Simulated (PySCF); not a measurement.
Gas-phase reaction: 2 AlOF ⇌ Al2O + 2 F + O

Computed with PySCF (xtb for GFN2) and rigid-rotor harmonic-oscillator thermochemistry at 1 bar. 'Table' is the NASA 1993 thermochemical table (part measured, part estimated). After a fit of one offset per element over all species, the range-separated, M06-2X, PBE0/def2-QZVP and CCSD(T)/def2-TZVPP enthalpies, where run, lie to one side of the table for AlOF (+153 kJ/mol), Al2O (-34 kJ/mol): a fault of the table's entry, another state or a shared error of the levels is possible; this was not checked at source. S°(298 K) at PBE0/def2-TZVP differs from the NASA 1993 table for AlOF (+8 J/mol/K), Al2O (+6 J/mol/K); whether the harmonic model or the table's entry is off was not settled. † marks an energy on the PBE0/def2-TZVP geometry and frequencies; other levels use their own. MP2 and CCSD(T) freeze the core. 6-31G* has spherical d functions here. Open shells (unrestricted): F (multiplicity 2, electronic degeneracy 6), O (multiplicity 3, electronic degeneracy 9); the rest are closed-shell singlets. GFN2 has no spin-polarisation term. Spin-orbit splitting is ignored; it lowers the true energy and changes the entropy of F, O. For this reaction the table lies outside the span of B3LYP, CCSD(T), M06-2X, MP2, PBE0, r2SCAN, ωB97M-V, ωB97X-V in their largest bases here; which side is off was not settled. MP2 isn't extrapolated to the basis-set limit; its ΔH°(298 K) is 1094.4 kJ in def2-SVP and 1220.6 kJ in def2-TZVPP. CCSD(T) isn't extrapolated to the basis-set limit; its ΔH°(298 K) is 953.3 kJ in def2-SVP and 1068.2 kJ in def2-TZVPP. The harmonic model lacks anharmonicity and excited electronic states, which grow with temperature; levels with a mode under 35 cm⁻¹ are left out. Soft modes under 120 cm⁻¹ make the harmonic entropy rough for Al2O. The table's entry may be an old estimate for AlOF, Al2O (not checked at source). Warning, large T1 diagnostic: Al2O, AlOF (CCSD(T)/def2-SVP†, CCSD(T)/def2-TZVPP†).

log10 K (1 bar standard state):

```json
[
 {"T (K)": "800", "table": "-79.4", "CCSD(T)/def2-SVP†": "-48.9", "CCSD(T)/def2-TZVPP†": "-56.4", "GFN2-xTB": "-101.7", "HF/6-31G*": "-16.6", "MP2/def2-TZVPP†": "-66.4"},
 {"T (K)": "1400", "table": "-39.3", "CCSD(T)/def2-SVP†": "-22.1", "CCSD(T)/def2-TZVPP†": "-26.4", "GFN2-xTB": "-52.3", "HF/6-31G*": "-3.5", "MP2/def2-TZVPP†": "-32.0"},
 {"T (K)": "1600", "table": "-32.6", "CCSD(T)/def2-SVP†": "-17.6", "CCSD(T)/def2-TZVPP†": "-21.3", "GFN2-xTB": "-44.1", "HF/6-31G*": "-1.3", "MP2/def2-TZVPP†": "-26.3"},
 {"T (K)": "1800", "table": "-27.4", "CCSD(T)/def2-SVP†": "-14.1", "CCSD(T)/def2-TZVPP†": "-17.4", "GFN2-xTB": "-37.7", "HF/6-31G*": "0.4", "MP2/def2-TZVPP†": "-21.9"},
 {"T (K)": "2500", "table": "-15.7", "CCSD(T)/def2-SVP†": "-6.3", "CCSD(T)/def2-TZVPP†": "-8.7", "GFN2-xTB": "-23.3", "HF/6-31G*": "4.2", "MP2/def2-TZVPP†": "-11.9"}
]
```
Ten kJ in ΔG° is worth 0.65 decades in K at 800 K and 0.21 at 2500 K.
